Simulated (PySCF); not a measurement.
Gas-phase reaction: 2 AlClF + 2 AlH3 + 3 Cl2 ⇌ 4 AlHCl2 + 2 HF

Energies from PySCF, thermal terms from the rigid-rotor harmonic-oscillator model, ideal gas at 1 bar. † marks an energy on the PBE0/def2-TZVP geometry and frequencies; other levels use their own. 6-31G* has spherical d functions here. Open shells (unrestricted): AlClF (multiplicity 2); the rest are closed-shell singlets. B3LYP is the form with VWN-RPA correlation. AlH3, AlHCl2: computed as isolated molecules; such fragments, hydroxides, amides, oligomers or adducts are transient or little studied in the gas. The harmonic model lacks anharmonicity and excited electronic states, which grow with temperature; levels with a mode under 35 cm⁻¹ are left out.

ΔH° and ΔS° at 298 K: B3LYP/6-31G* -1254 kJ, -150 J/K; B3LYP/def2-TZVP† -1298 kJ, -148 J/K; BLYP/def2-TZVP† -1236 kJ, -148 J/K.

**Question.** With the heat capacities included, give log10 K (1 bar) at 500, 600, 800, 1200, 1600 K from B3LYP/6-31G*, B3LYP/def2-TZVP†, BLYP/def2-TZVP†.

**Answer.** 
```json
[
 {"T (K)": "500", "B3LYP/6-31G*": "123.2", "B3LYP/def2-TZVP†": "127.9", "BLYP/def2-TZVP†": "121.5"},
 {"T (K)": "600", "B3LYP/6-31G*": "101.5", "B3LYP/def2-TZVP†": "105.4", "BLYP/def2-TZVP†": "100.0"},
 {"T (K)": "800", "B3LYP/6-31G*": "74.3", "B3LYP/def2-TZVP†": "77.3", "BLYP/def2-TZVP†": "73.3"},
 {"T (K)": "1200", "B3LYP/6-31G*": "47.2", "B3LYP/def2-TZVP†": "49.2", "BLYP/def2-TZVP†": "46.5"},
 {"T (K)": "1600", "B3LYP/6-31G*": "33.7", "B3LYP/def2-TZVP†": "35.2", "BLYP/def2-TZVP†": "33.2"}
]
```
